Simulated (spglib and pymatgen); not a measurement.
## PrBPt₂ structure problem

```yaml
crystal:
  lattice:
    - [5.48632, 0.00000, 0.00000]
    - [-2.74316, 4.75129, 0.00000]
    - [0.00000, 0.00000, 8.01240]
  atoms:
    - { symbol: Pr, position: [0.00000, 0.50000, 0.16667] }
    - { symbol: Pr, position: [0.50000, 0.00000, 0.50000] }
    - { symbol: Pr, position: [0.50000, 0.50000, 0.83333] }
    - { symbol: B, position: [0.00000, 0.50000, 0.66667] }
    - { symbol: B, position: [0.50000, 0.00000, 0.00000] }
    - { symbol: B, position: [0.50000, 0.50000, 0.33333] }
    - { symbol: Pt, position: [0.30830, 0.15415, 0.16667] }
    - { symbol: Pt, position: [0.15415, 0.30830, 0.50000] }
    - { symbol: Pt, position: [0.84585, 0.15415, 0.83333] }
    - { symbol: Pt, position: [0.69170, 0.84585, 0.16667] }
    - { symbol: Pt, position: [0.84585, 0.69170, 0.50000] }
    - { symbol: Pt, position: [0.15415, 0.84585, 0.83333] }
```

### Question
Compute the reciprocal basis b1, b2, b3 (a_i·b_j = 2π δ_ij).

### Answer
rows in 1/Å:
```
1.1452  0.6612  0.0000
0.0000  1.3224  0.0000
0.0000  0.0000  0.7842
```

Zone volume 1.188 Å⁻³.

### Question
Reduce the Γ-centred 12×12×6 Monkhorst–Pack mesh by symmetry and time reversal: how many points are left?

### Answer
76 of 864.

Structure: Materials Project mp-1209526, relaxed with DFT. By spglib and pymatgen, symprec 0.01 Å.
